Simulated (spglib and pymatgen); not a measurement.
```yaml
crystal:
  lattice:
    - [8.42334, 0.00000, 0.00000]
    - [-4.21167, 7.29483, 0.00000]
    - [0.00000, 0.00000, 6.15158]
  atoms:
    - { symbol: Ho, position: [0.66667, 0.33333, 0.00000] }
    - { symbol: Ho, position: [0.33333, 0.66667, 0.00000] }
    - { symbol: Ho, position: [0.33333, 0.66667, 0.50000] }
    - { symbol: Ho, position: [0.66667, 0.33333, 0.50000] }
    - { symbol: Ho, position: [0.75537, 0.75537, 0.75000] }
    - { symbol: Ho, position: [0.24463, 0.24463, 0.25000] }
    - { symbol: Ho, position: [0.00000, 0.75537, 0.25000] }
    - { symbol: Ho, position: [0.00000, 0.24463, 0.75000] }
    - { symbol: Ho, position: [0.24463, 0.00000, 0.75000] }
    - { symbol: Ho, position: [0.75537, 0.00000, 0.25000] }
    - { symbol: Pt, position: [0.39254, 0.39254, 0.75000] }
    - { symbol: Pt, position: [0.60746, 0.60746, 0.25000] }
    - { symbol: Pt, position: [0.00000, 0.39254, 0.25000] }
    - { symbol: Pt, position: [0.00000, 0.60746, 0.75000] }
    - { symbol: Pt, position: [0.60746, 0.00000, 0.75000] }
    - { symbol: Pt, position: [0.39254, 0.00000, 0.25000] }
```

Problem. Write the same structure as an XYZ file.

Solution. 
```xyz
16
Lattice="8.4233 0.0000 0.0000 -4.2117 7.2948 0.0000 0.0000 0.0000 6.1516" Properties=species:S:1:pos:R:3 pbc="T T T"
Ho     4.2117     2.4316     0.0000
Ho     0.0000     4.8632     0.0000
Ho     0.0000     4.8632     3.0758
Ho     4.2117     2.4316     3.0758
Ho     3.1814     5.5103     4.6137
Ho     1.0303     1.7845     1.5379
Ho    -3.1814     5.5103     1.5379
Ho    -1.0303     1.7845     4.6137
Ho     2.0606     0.0000     4.6137
Ho     6.3627     0.0000     1.5379
Pt     1.6532     2.8635     4.6137
Pt     2.5584     4.4313     1.5379
Pt    -1.6532     2.8635     1.5379
Pt    -2.5584     4.4313     4.6137
Pt     5.1168     0.0000     4.6137
Pt     3.3065     0.0000     1.5379
```

Structure: Materials Project mp-1189141, relaxed with DFT. By spglib and pymatgen, symprec 0.01 Å.
